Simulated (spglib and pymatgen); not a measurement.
Space group P6₃/mmc (No. 194); a = b = 5.355 Å, c = 4.345 Å, α = β = 90.00°, γ = 120.00°

| atom | site | symmetry | x | y | z |
|---|---|---|---|---|---|
| Zn | 6h | mm2 | 0.1686 | 0.3372 | 0.2500 |
| Rh | 2d | -6m2 | 0.6667 | 0.3333 | 0.2500 |

### Question
Generate every atomic position in the conventional cell.

### Answer
8 atoms, in fractional coordinates:

| atom | x | y | z |
|---|---|---|---|
| Zn | 0.1686 | 0.3372 | 0.2500 |
| Zn | 0.1686 | 0.8314 | 0.2500 |
| Zn | 0.3372 | 0.1686 | 0.7500 |
| Zn | 0.6628 | 0.8314 | 0.2500 |
| Zn | 0.8314 | 0.1686 | 0.7500 |
| Zn | 0.8314 | 0.6628 | 0.7500 |
| Rh | 0.3333 | 0.6667 | 0.7500 |
| Rh | 0.6667 | 0.3333 | 0.2500 |

Coordinates from mp-980200 of the Materials Project (computed, not measured). (spglib and pymatgen; tolerance 0.01 Å.)
